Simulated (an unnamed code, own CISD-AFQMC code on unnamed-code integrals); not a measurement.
C2H2O, SMILES `C#CO` (charge 0, multiplicity 1).

Cartesian coordinates (Å):
SMILES: C#CO
```xyz
5

C      1.0863     0.1395     0.0048
C     -0.0454    -0.1609     0.2559
O     -1.2555    -0.5686     0.5363
H      2.0863     0.4134    -0.2182
H     -1.8717     0.1766     0.5469
```
Charge 0, spin multiplicity 1.

Frozen-core correlation energies in cc-pVDZ at a geometry from B3LYP-D3(BJ)/def2-TZVP, on an HF energy of -151.68056 Ha (<S^2> = 0.00). Wave-function levels are from the unnamed code, the walk from an own CISD-AFQMC code on the unnamed code integrals (time step 0.005/Ha, trial state from CCSD amplitudes, largest double 0.09).

```csv
level,correlation energy (mHa)
MP2,-435.4
CCSD,-451.8
CCSD(T),-467.4
CCSDT(Q),-469.4
```

**Question.** What correlation energy does phaseless AFQMC give, and where does it lie among these levels?

**Answer.** -469.4 ± 0.4 mHa (one standard error). AFQMC minus each level: MP2 -34.0 mHa, CCSD -17.5 mHa, CCSD(T) -1.9 mHa, CCSDT(Q) +0.1 mHa.
